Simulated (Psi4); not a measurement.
Intermolecular potential of F2 ··· Br- (SMILES FF and [Br-]) (charge -1). Monomers: optimised at B3LYP-D3(BJ) (def2-TZVP), held rigid. Orientation: lowest of the rigid-body minima from ten starts at GFN2-xTB. R is the distance of the centres of mass, along which the second monomer moves.

Calculation: SAPT0/jun-cc-pVDZ, frozen core run with Psi4.

Components in kJ/mol:

```csv
R / Å,electrostatics,exchange,induction,dispersion,total
5.01,0.17,0.38,-0.75,-0.26,-0.46
5.23,0.20,0.22,-0.63,-0.19,-0.40
5.39,0.21,0.15,-0.55,-0.15,-0.35
5.59,0.20,0.09,-0.48,-0.12,-0.30
5.76,0.20,0.06,-0.42,-0.10,-0.26
6.00,0.18,0.03,-0.36,-0.07,-0.21
6.26,0.16,0.02,-0.30,-0.05,-0.17
6.60,0.14,0.01,-0.24,-0.04,-0.13
7.07,0.12,0.00,-0.18,-0.02,-0.09
7.76,0.09,0.00,-0.13,-0.01,-0.05
8.76,0.06,0.00,-0.08,-0.01,-0.02
10.08,0.04,0.00,-0.04,0.00,-0.01
```
